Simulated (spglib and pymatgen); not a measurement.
# YZrF$_{7}$: a form to analyse

YZrF7: monoclinic, a = 6.0299 Å, b = 5.7005 Å, c = 8.1985 Å, α = 90.00°, β = 102.60°, γ = 90.00°.

Give the spacings of the planes (0 3 -2) and (100) and the angle between them.

d(0 3 -2) = 1.716 Å, d(100) = 5.885 Å, angle between normals 95.4°; both lie in the zone [0 -2 -3].

Compute d for (120) and (321) and their interplanar angle.

d(120) = 2.565 Å, d(321) = 1.531 Å, angle between normals 32.6°; both lie in the zone [2 -1 -4].

Compute d for (233) and (0 -1 2) and their interplanar angle.

d(233) = 1.303 Å, d(0 -1 2) = 3.275 Å, angle between normals 85.1°; both lie in the zone [9 -4 -2].

Coordinates from mp-1207624 of the Materials Project (computed, not measured). Analysis: spglib and pymatgen, 0.01 Å.
